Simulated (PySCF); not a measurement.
Gas-phase reaction: InF3 + Cl2 ⇌ InCl2 + 3 F

Computed with PySCF (xtb for GFN2) and rigid-rotor harmonic-oscillator thermochemistry at 1 bar. † marks an energy on the PBE0/def2-TZVP geometry and frequencies; other levels use their own. MP2 freezes the core. Open shells (unrestricted): InCl2 (multiplicity 2), F (multiplicity 2, electronic degeneracy 6); the rest are closed-shell singlets. GFN2 has no spin-polarisation term. Spin-orbit splitting is ignored; it lowers the true energy and changes the entropy of F. B3LYP is the form with VWN-RPA correlation. In: scalar-relativistic def2 core potential, no spin-orbit coupling. InCl2: computed as isolated molecules; such fragments, hydroxides, amides, oligomers or adducts are transient or little studied in the gas. MP2 isn't extrapolated to the basis-set limit; its ΔH°(298 K) is 796.9 kJ in def2-SVP and 868.2 kJ in def2-TZVPP. The harmonic model lacks anharmonicity and excited electronic states, which grow with temperature; levels with a mode under 35 cm⁻¹ are left out. Soft modes under 120 cm⁻¹ make the harmonic entropy rough for InCl2.

ΔH° and ΔS° at 298 K: B3LYP/def2-TZVP† 801 kJ, 263 J/K; BLYP/def2-TZVP† 852 kJ, 263 J/K; GFN2-xTB 777 kJ, 247 J/K; MP2/def2-SVP† 797 kJ, 263 J/K; MP2/def2-TZVPP† 868 kJ, 263 J/K; PBE/def2-TZVP† 881 kJ, 263 J/K.

Q: With the heat capacities included, give log10 K (1 bar) at 500, 600, 1200, 1400, 1600 K from B3LYP/def2-TZVP†, BLYP/def2-TZVP†, GFN2-xTB, MP2/def2-SVP†, MP2/def2-TZVPP†, PBE/def2-TZVP†.

A: 
```tsv
T (K)	B3LYP/def2-TZVP†	BLYP/def2-TZVP†	GFN2-xTB	MP2/def2-SVP†	MP2/def2-TZVPP†	PBE/def2-TZVP†
500	-69.8	-75.2	-68.2	-69.5	-76.9	-78.3
600	-55.9	-60.4	-54.7	-55.5	-61.8	-62.9
1200	-20.9	-23.1	-20.8	-20.7	-23.8	-24.4
1400	-15.9	-17.8	-16.0	-15.7	-18.4	-18.9
1600	-12.1	-13.8	-12.3	-12.0	-14.3	-14.8
```
